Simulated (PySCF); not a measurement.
Gas-phase reaction: Ga2H6 + 2 C3H6 (cyclic) → 2 Ga(CH3)3

Computed with PySCF and rigid-rotor harmonic-oscillator thermochemistry at 1 bar. † marks an energy on the PBE0/def2-TZVP geometry and frequencies; other levels use their own. MP2 freezes the core. 6-31G* has spherical d functions here. All species are closed-shell singlets. B3LYP is the form with VWN-RPA correlation. Ga: all electrons, no relativistic terms. Ga2H6: computed as isolated molecules; such fragments, hydroxides, amides, oligomers or adducts are transient or little studied in the gas. MP2 isn't extrapolated to the basis-set limit.

B3LYP/6-31G* gives ΔH°(298 K) = -298 kJ.

Question: What do PBE0/def2-SVP†, MP2/def2-TZVPP†, LDA/def2-TZVP† give?

Answer: PBE0/def2-SVP†: -264 kJ; MP2/def2-TZVPP†: -333 kJ; LDA/def2-TZVP†: -268 kJ. For scale, ΔH°(298 K) is -298 kJ at this level, -303 kJ at ωB97M-V/def2-TZVP†, and runs from -333 to -257 kJ over the 18 levels computed († marks an energy on the PBE0/def2-TZVP geometry).
